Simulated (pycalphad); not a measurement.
Source of the numbers: pycalphad with the COST 507 light-alloy database (1999); pressure 1 atm. These are 1990s assessments: newer ones move some temperatures and phases. Amounts are mole fractions of atoms.

Problem. Give the equilibrium state of Sn-78.9Al (at.%) at 350 K.

Solution. FCC_A1, fraction 0.789, with >99.99 Al at.%; BCT_A5, fraction 0.211, with 0.08 Al at.%.

Problem. Give the equilibrium state of Sn-78.9Al (at.%) at 700 K.

Solution. 
```
T = 700.00 K, P = 101325 Pa, N = 1 mol of atoms
G = -29093 J/mol, H = 13328 J/mol, S = 60.60 J/(mol K)  (SER reference)
chemical potentials (J/mol): Sn -44862, Al -24876
phase             fraction      x(Sn)      x(Al)
FCC_A1              0.7533   0.000687     0.9993
LIQUID              0.2467     0.8531     0.1469
```

FCC_A1 is fcc; BCT_A5 is bct (Sn).
